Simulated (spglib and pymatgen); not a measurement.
An unreduced description of a crystal follows.

```yaml
crystal:
  lattice:
    - [1.70305, -11.20966, -0.15911]
    - [-6.74330, -0.89571, -9.07237]
    - [0.25482, 5.88557, -7.85696]
  atoms:
    - { symbol: P, position: [0.39402, 0.00478, 0.94549] }
    - { symbol: P, position: [0.64402, 0.74576, 0.96353] }
    - { symbol: P, position: [0.14402, 0.74576, 0.96353] }
    - { symbol: P, position: [0.16206, 0.24576, 0.96353] }
    - { symbol: P, position: [0.89402, 0.50478, 0.94549] }
    - { symbol: P, position: [0.15304, 0.99576, 0.46353] }
    - { symbol: P, position: [0.66206, 0.24576, 0.96353] }
    - { symbol: P, position: [0.65304, 0.99576, 0.46353] }
    - { symbol: P, position: [0.91206, 0.98674, 0.98157] }
    - { symbol: P, position: [0.90304, 0.23674, 0.46353] }
    - { symbol: P, position: [0.40304, 0.25478, 0.46353] }
    - { symbol: P, position: [0.40304, 0.75478, 0.46353] }
    - { symbol: P, position: [0.41206, 0.48674, 0.98157] }
    - { symbol: P, position: [0.15304, 0.49576, 0.46353] }
    - { symbol: P, position: [0.90304, 0.73674, 0.46353] }
    - { symbol: P, position: [0.65304, 0.49576, 0.46353] }
    - { symbol: Zn, position: [0.42485, 0.97073, 0.22563] }
    - { symbol: Zn, position: [0.88123, 0.02079, 0.70143] }
    - { symbol: Zn, position: [0.39011, 0.53050, 0.17557] }
    - { symbol: Zn, position: [0.17807, 0.96102, 0.75149] }
    - { symbol: Zn, position: [0.89011, 0.74898, 0.17557] }
    - { symbol: Zn, position: [0.18778, 0.72395, 0.24505] }
    - { symbol: Zn, position: [0.11830, 0.26757, 0.68201] }
    - { symbol: Zn, position: [0.16275, 0.52079, 0.70143] }
    - { symbol: Zn, position: [0.68778, 0.48605, 0.24505] }
    - { symbol: Zn, position: [0.62801, 0.24898, 0.17557] }
    - { symbol: Zn, position: [0.61830, 0.50547, 0.68201] }
    - { symbol: Zn, position: [0.90626, 0.76757, 0.68201] }
    - { symbol: Zn, position: [0.64333, 0.75869, 0.22563] }
    - { symbol: Zn, position: [0.12801, 0.03050, 0.17557] }
    - { symbol: Zn, position: [0.89982, 0.98605, 0.24505] }
    - { symbol: Zn, position: [0.38123, 0.73283, 0.70143] }
    - { symbol: Zn, position: [0.67807, 0.74254, 0.75149] }
    - { symbol: Zn, position: [0.92485, 0.25869, 0.22563] }
    - { symbol: Zn, position: [0.66275, 0.23283, 0.70143] }
    - { symbol: Zn, position: [0.91597, 0.46102, 0.75149] }
    - { symbol: Zn, position: [0.39982, 0.22395, 0.24505] }
    - { symbol: Zn, position: [0.14333, 0.47073, 0.22563] }
    - { symbol: Zn, position: [0.41597, 0.24254, 0.75149] }
    - { symbol: Zn, position: [0.40626, 0.00547, 0.68201] }
```

### Question
Find the space group, the conventional cell and the occupied Wyckoff positions.

### Answer
Cubic, point group m-3, Pearson symbol cI80; the primitive cell holds 40 atoms. Sites, in one of the equivalent choices of origin:

Space group Ia-3 (No. 206); a = b = c = 11.3394 Å, α = β = γ = 90.00°

| atom | site | symmetry | x | y | z |
|---|---|---|---|---|---|
| Zn | 48e | 1 | 0.1092 | 0.3560 | 0.1189 |
| P | 8a | .-3. | 0.0000 | 0.0000 | 0.0000 |
| P | 24d | 2.. | 0.0000 | 0.2500 | 0.2590 |

Structure: Materials Project mp-1197170, relaxed with DFT. Analysis: spglib and pymatgen, 0.01 Å.
